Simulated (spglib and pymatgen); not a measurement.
Simulated powder pattern, Fe Kα, λ = 1.93735 Å (kinematic, ideal powder, no thermal factors, no anomalous dispersion; the 14 strongest lines at most, above 1 %, up to 2θ = 90°):

```json
[
 {"2θ (°)": "14.90", "I/Imax (%)": "48"},
 {"2θ (°)": "17.77", "I/Imax (%)": "100"},
 {"2θ (°)": "18.75", "I/Imax (%)": "51"},
 {"2θ (°)": "19.32", "I/Imax (%)": "22"},
 {"2θ (°)": "25.21", "I/Imax (%)": "30"},
 {"2θ (°)": "30.06", "I/Imax (%)": "38"},
 {"2θ (°)": "32.89", "I/Imax (%)": "19"},
 {"2θ (°)": "40.38", "I/Imax (%)": "41"},
 {"2θ (°)": "42.37", "I/Imax (%)": "28"},
 {"2θ (°)": "42.62", "I/Imax (%)": "36"},
 {"2θ (°)": "42.74", "I/Imax (%)": "36"},
 {"2θ (°)": "44.03", "I/Imax (%)": "38"},
 {"2θ (°)": "44.16", "I/Imax (%)": "23"},
 {"2θ (°)": "46.90", "I/Imax (%)": "25"}
]
```

**Question.** Which structure gives this pattern?
A. Na2Tl, C222₁ (No. 20), a = 8.8638 Å, b = 13.8753 Å, c = 11.5483 Å, α = β = γ = 90.00°
B. Na3Hg2, P4₂/mnm (No. 136), a = b = 8.3785 Å, c = 7.7759 Å, α = β = γ = 90.00°
C. Na3B20, Cmmm (No. 65), a = 5.6753 Å, b = 18.6306 Å, c = 4.1263 Å, α = β = γ = 90.00°
D. YbTl, Pm-3m (No. 221), a = b = c = 3.8599 Å, α = β = γ = 90.00°

**Answer.** A, Na2Tl, C222₁ (No. 20), a = 8.8638 Å, b = 13.8753 Å, c = 11.5483 Å, α = β = γ = 90.00°

Other candidates: Na3B20, DFT-relaxed, Materials Project mp-262; Na3Hg2, DFT-relaxed, Materials Project mp-17974; YbTl, DFT-relaxed, Materials Project mp-11576.

Coordinates from mp-30795 of the Materials Project (computed, not measured). Analysis: spglib and pymatgen, 0.01 Å.
